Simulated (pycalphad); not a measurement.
Source of the numbers: pycalphad with the COST 507 light-alloy database (1999); pressure 1 atm. The database dates from 1999; later assessments differ in places, in temperatures and in the compounds included. Phase fractions are per mole of atoms. Diffusion is slow at the low end, where real alloys seldom reach equilibrium.

Give the equilibrium state of Ti-9.42W (at.%) at 2170 K.

liquid, fraction 0.762, with 5.7 W at.%; bcc, fraction 0.238, with 21.3 W at.%.

Give the equilibrium state of Ti-9.42W (at.%) at 650 K.

hcp, fraction 0.885, with 0.01 W at.%; bcc, fraction 0.115, with 82.0 W at.%.
